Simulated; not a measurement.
## A series of runs on HfGe2 (P6/mmm, 3 atoms in the cell)

```yaml
crystal:
  lattice:
    - [4.36446, 0.00000, 0.00000]
    - [-2.18223, 3.77974, 0.00000]
    - [0.00000, 0.00000, 4.72568]
  atoms:
    - { symbol: Hf, position: [0.00000, 0.00000, 0.00000] }
    - { symbol: Ge, position: [0.33333, 0.66667, 0.50000] }
    - { symbol: Ge, position: [0.66667, 0.33333, 0.50000] }
```

Base run A: the program with PBE, self-consistent single point.

Its settings: basis.ecutwfc = 420 eV; kpoints.mp_grid.grid = 6 6 5; hamiltonian.xc = pbe; hamiltonian.pseudopotentials = {kind: paw} (the program's default PAW files); scf.occupations.method = methfessel_paxton; scf.occupations.width = 0.272 eV.

The starting cell was generated: these elements placed on a structure prototype, without a prior relaxation; it need not be a known phase or ordering of this composition. Its lattice was rescaled by a random factor within 2.5 % of one. In the base run, with a pressure of about -10 GPa the cell is away from its equilibrium volume at this level. The program's pressure includes its estimate of the finite-basis (Pulay) stress.

ΔF is the free energy per atom less that of run A. 

Run A gave: pressure (GPa) -10.24; TS (meV/atom) -10.0.

Runs:
- B: scf.occupations.width = 0.002 eV
- C: scf.occupations.width = 0.01 eV
- D: scf.occupations.width = 0.025 eV
- E: scf.occupations.width = 0.05 eV
- F: scf.occupations.width = 0.1 eV
- G: scf.occupations.width = 0.15 eV
- H: scf.occupations.width = 0.2 eV
- I: scf.occupations.width = 0.3 eV
- J: scf.occupations.width = 0.5 eV
- K: scf.occupations.width = 0.8 eV

Question: What does run E change against A?

Answer: The free energy goes down by 4.5 meV/atom and the pressure goes from -10.24 to -10.12 GPa.

Question: What does run C change against A?

Answer: The free energy falls by 4.4 meV/atom and the pressure goes from -10.24 to -10.11 GPa.

Question: What does run K change against A?

Answer: The free energy rises by 13.0 meV/atom and the pressure goes from -10.24 to -10.47 GPa.

| run | ΔF (meV/atom) | pressure (GPa) | TS (meV/atom) |
|---|---|---|---|
| A | 0.00 | -10.24 | -10.0 |
| B | -4.4 | -10.11 | 0.0 |
| C | -4.4 | -10.11 | 0.0 |
| D | -4.5 | -10.10 | 0.0 |
| E | -4.5 | -10.12 | 0.1 |
| F | -4.4 | -10.13 | -1.0 |
| G | -3.8 | -10.19 | -2.4 |
| H | -2.6 | -10.20 | -6.3 |
| I | 1.01 | -10.27 | -10.5 |
| J | 6.9 | -10.40 | -12.5 |
| K | 13.0 | -10.47 | -13.5 |

Keys are those of the program.
